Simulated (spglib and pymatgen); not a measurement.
Simulated powder pattern, Fe Kα, λ = 1.93735 Å (kinematic, ideal powder, no thermal factors, no anomalous dispersion; the 14 strongest lines at most, above 1 %, up to 2θ = 90°):

```json
[
 {"2θ (°)": "22.52", "I/Imax (%)": "89"},
 {"2θ (°)": "22.75", "I/Imax (%)": "31"},
 {"2θ (°)": "36.44", "I/Imax (%)": "100"},
 {"2θ (°)": "40.87", "I/Imax (%)": "6.4"},
 {"2θ (°)": "46.17", "I/Imax (%)": "7.7"},
 {"2θ (°)": "57.53", "I/Imax (%)": "5.9"},
 {"2θ (°)": "58.06", "I/Imax (%)": "21"},
 {"2θ (°)": "58.38", "I/Imax (%)": "9.6"},
 {"2θ (°)": "62.51", "I/Imax (%)": "16"},
 {"2θ (°)": "63.18", "I/Imax (%)": "6.0"},
 {"2θ (°)": "63.59", "I/Imax (%)": "19"},
 {"2θ (°)": "71.53", "I/Imax (%)": "12"},
 {"2θ (°)": "76.95", "I/Imax (%)": "12"},
 {"2θ (°)": "79.52", "I/Imax (%)": "8.1"}
]
```

Question: Pick the candidate that matches the pattern.
A. CoSi2, Fm-3m (No. 225), a = b = c = 5.3128 Å, α = β = γ = 90.00°
B. Si2Ni, Fm-3m (No. 225), a = b = c = 5.3863 Å, α = β = γ = 90.00°
C. SiS2, Ibam (No. 72), a = 5.7494 Å, b = 9.8209 Å, c = 5.5487 Å, α = β = γ = 90.00°
D. SiS2, P2₁/c (No. 14), a = 6.4240 Å, b = 7.9469 Å, c = 5.8796 Å, α = γ = 90.00°, β = 104.07°

Answer: C, SiS2, Ibam (No. 72), a = 5.7494 Å, b = 9.8209 Å, c = 5.5487 Å, α = β = γ = 90.00°

Other candidates: SiS2, DFT-relaxed, Materials Project mp-1095294; Si2Ni, DFT-relaxed, Materials Project mp-2291; CoSi2, DFT-relaxed, Materials Project mp-2379.

Coordinates from mp-1602 of the Materials Project (computed, not measured). By spglib and pymatgen, symprec 0.01 Å.
